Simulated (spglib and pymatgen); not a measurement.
**Li(Co₃P₂)₂: one structure**

Space group P-6m2 (No. 187); a = b = 6.4802 Å, c = 3.3120 Å, α = β = 90.00°, γ = 120.00°

| atom | site | symmetry | x | y | z |
|---|---|---|---|---|---|
| Li | 1a | -6m2 | 0.0000 | 0.0000 | 0.0000 |
| Co | 3k | mm2 | 0.2005 | 0.4010 | 0.5000 |
| Co | 3j | mm2 | 0.5359 | 0.0717 | 0.0000 |
| P | 3k | mm2 | 0.3639 | 0.1820 | 0.5000 |
| P | 1c | -6m2 | 0.3333 | 0.6667 | 0.0000 |

### Question
Compute the powder pattern for Ag Kα radiation (λ = 0.560885 Å).

### Answer
Simulated powder pattern, Ag Kα, λ = 0.560885 Å (kinematic, ideal powder, no thermal factors, no anomalous dispersion; the 30 strongest lines at most, above 1 %, up to 2θ = 30°):

| 2θ (°) | I/Imax (%) | hkl |
|---|---|---|
| 5.73 | 53 | (1 0 -1 0) |
| 9.71 | 2.3 | (0001) |
| 9.93 | 8.3 | (1 1 -2 0) |
| 11.28 | 30 | (1 0 -1 1) |
| 11.47 | 1.8 | (2 0 -2 0) |
| 13.91 | 7.1 | (1 1 -2 1) |
| 15.05 | 100 | (2 0 -2 1) |
| 15.20 | 21 | (2 1 -3 0) |
| 17.24 | 37 | (3 0 -3 0) |
| 18.07 | 84 | (2 1 -3 1) |
| 19.50 | 25 | (0002) |
| 19.83 | 3.4 | (3 0 -3 1) |
| 19.94 | 26 | (2 2 -4 0) |
| 20.34 | 3.8 | (1 0 -1 2) |
| 21.93 | 1.7 | (1 1 -2 2) |
| 22.22 | 1.2 | (2 2 -4 1) |
| 22.97 | 2.6 | (3 1 -4 1) |
| 24.81 | 9.0 | (2 1 -3 2) |
| 25.08 | 4.0 | (4 0 -4 1) |
| 25.16 | 9.3 | (3 2 -5 0) |
| 26.14 | 18 | (3 0 -3 2) |
| 26.48 | 3.4 | (4 1 -5 0) |
| 27.03 | 14 | (3 2 -5 1) |
| 28.03 | 17 | (2 2 -4 2) |
| 28.26 | 1.8 | (4 1 -5 1) |
| 28.94 | 4.4 | (5 0 -5 0) |

Structure: Materials Project mp-8864, relaxed with DFT. Worked out with spglib and pymatgen to 0.01 Å.
